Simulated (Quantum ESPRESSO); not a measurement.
Rb2ScTlBr6, space group Fm-3m (No. 225):

```
CELL_PARAMETERS angstrom
      0.00000     5.84225     5.84225
      5.84225     0.00000     5.84225
      5.84225     5.84225     0.00000
ATOMIC_POSITIONS crystal
  Rb 0.75000 0.75000 0.75000
  Rb 0.25000 0.25000 0.25000
  Sc 0.00000 0.00000 0.00000
  Tl 0.50000 0.50000 0.50000
  Br 0.77215 0.22785 0.22785
  Br 0.22785 0.77215 0.77215
  Br 0.22785 0.77215 0.22785
  Br 0.77215 0.22785 0.77215
  Br 0.22785 0.22785 0.77215
  Br 0.77215 0.77215 0.22785
```
The cell comes from the Materials Project (a computed structure). It is Rb2ScTlBr6 in Fm-3m; whether this form has been observed was not checked. Stability against distortions was not tested. The run has no spin polarisation.

| site | Wyckoff letter | site symmetry |
|---|---|---|
| Rb | c | -43m |
| Sc | a | m-3m |
| Tl | b | m-3m |
| Br | e | 4mm |

Cores are frozen. Against all-electron runs on small test molecules, this scheme's |Vzz| missed by −5 % on Br.

Problem. Where does symmetry force the field gradient to vanish or to be axial, and what does the PAW reconstruction of the field gradient on a scalar-relativistic PBE ground state (a modified build of Quantum ESPRESSO, JTH datasets) give?

Solution. 
```
site                                by symmetry  Vzz (a.u.)   η_Q
----  -----------------------------------------  ----------  ----
Rb                        vanishes (cubic site)           0     –
Sc                        vanishes (cubic site)           0     –
Tl                        vanishes (cubic site)           0     –
Br    axial, η = 0 (an axis of order 3 or more)       1.458  0.00
```
